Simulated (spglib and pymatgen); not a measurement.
Simulated powder pattern, Fe Kα, λ = 1.93735 Å (kinematic, ideal powder, no thermal factors, no anomalous dispersion; the 14 strongest lines at most, above 1 %, up to 2θ = 90°):

```tsv
2θ (°)	I/Imax (%)
21.93	34
24.32	74
26.16	20
32.72	67
32.90	65
35.78	31
36.26	100
38.99	28
40.43	23
41.33	25
42.22	37
55.48	16
57.47	20
60.94	19
```

To which candidate does the pattern belong?
(A) Cs(TeO3)2, R-3m, hexagonal axes (No. 166), a = b = 7.3021 Å, c = 18.3459 Å, α = β = 90.00°, γ = 120.00°
(B) VTeO4, P2₁/c (No. 14), a = 4.5996 Å, b = 13.6844 Å, c = 5.4864 Å, α = γ = 90.00°, β = 90.95°
(C) Bi2TeO6, Cmce (No. 64), a = 5.3722 Å, b = 16.6139 Å, c = 5.3831 Å, α = β = γ = 90.00°
(D) LiVO3, C2/c (No. 15), a = 10.2627 Å, b = 8.3271 Å, c = 5.8346 Å, α = γ = 90.00°, β = 111.59°

B, VTeO4, P2₁/c (No. 14), a = 4.5996 Å, b = 13.6844 Å, c = 5.4864 Å, α = γ = 90.00°, β = 90.95°

Other candidates: Cs(TeO3)2, DFT-relaxed, Materials Project mp-561786; LiVO3, DFT-relaxed, Materials Project mp-19373; Bi2TeO6, DFT-relaxed, Materials Project mp-27251.

Coordinates from mp-559505 of the Materials Project (computed, not measured). By spglib and pymatgen, symprec 0.01 Å.
